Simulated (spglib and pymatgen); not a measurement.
**Sm2HgO4 structure problem**

The cell below is in an arbitrary setting: basis, origin, orientation and order of atoms are not standard.

```yaml
crystal:
  lattice:
    - [-12.27848, 1.86932, 8.68073]
    - [-6.89555, -1.86932, 0.00000]
    - [1.51262, 1.86932, 8.68073]
  atoms:
    - { symbol: Hg, position: [0.14533, 0.54670, 0.65501] }
    - { symbol: Hg, position: [0.91719, 0.86994, 0.20639] }
    - { symbol: O, position: [0.23357, 0.65224, 0.67231] }
    - { symbol: O, position: [0.26282, 0.09493, 0.08575] }
    - { symbol: O, position: [0.61275, 0.05498, 0.69587] }
    - { symbol: O, position: [0.06699, 0.42821, 0.61486] }
    - { symbol: O, position: [0.82895, 0.76440, 0.18909] }
    - { symbol: O, position: [0.99553, 0.98843, 0.24654] }
    - { symbol: O, position: [0.44977, 0.36166, 0.16553] }
    - { symbol: O, position: [0.79970, 0.32171, 0.77565] }
    - { symbol: Sm, position: [0.65060, 0.24832, 0.85136] }
    - { symbol: Sm, position: [0.87126, 0.50806, 0.89044] }
    - { symbol: Sm, position: [0.19126, 0.90858, 0.97096] }
    - { symbol: Sm, position: [0.41192, 0.16832, 0.01004] }
```

Q: Reduce this cell to its standard setting and name the space group.

A: Monoclinic, point group 2/m, Pearson symbol mS28; the primitive cell holds 14 atoms. Sites, in one of the equivalent choices of origin:

Space group C2/m (No. 12); a = 13.791 Å, b = 3.739 Å, c = 10.214 Å, α = γ = 90.00°, β = 121.80°

```json
[
 {"atom": "Sm", "site": "4i", "symmetry": "m", "x": "0.3807", "y": "0.0000", "z": "0.5400"},
 {"atom": "Sm", "site": "4i", "symmetry": "m", "x": "0.1600", "y": "0.0000", "z": "0.7997"},
 {"atom": "Hg", "site": "4i", "symmetry": "m", "x": "0.1141", "y": "0.0000", "z": "0.1616"},
 {"atom": "O", "site": "4i", "symmetry": "m", "x": "0.0357", "y": "0.0000", "z": "0.2801"},
 {"atom": "O", "site": "4i", "symmetry": "m", "x": "0.4185", "y": "0.0000", "z": "0.3467"},
 {"atom": "O", "site": "4i", "symmetry": "m", "x": "0.2023", "y": "0.0000", "z": "0.0561"},
 {"atom": "O", "site": "4i", "symmetry": "m", "x": "0.2316", "y": "0.0000", "z": "0.6134"}
]
```

Structure: Materials Project mp-1208895, relaxed with DFT. Worked out with spglib and pymatgen to 0.01 Å.
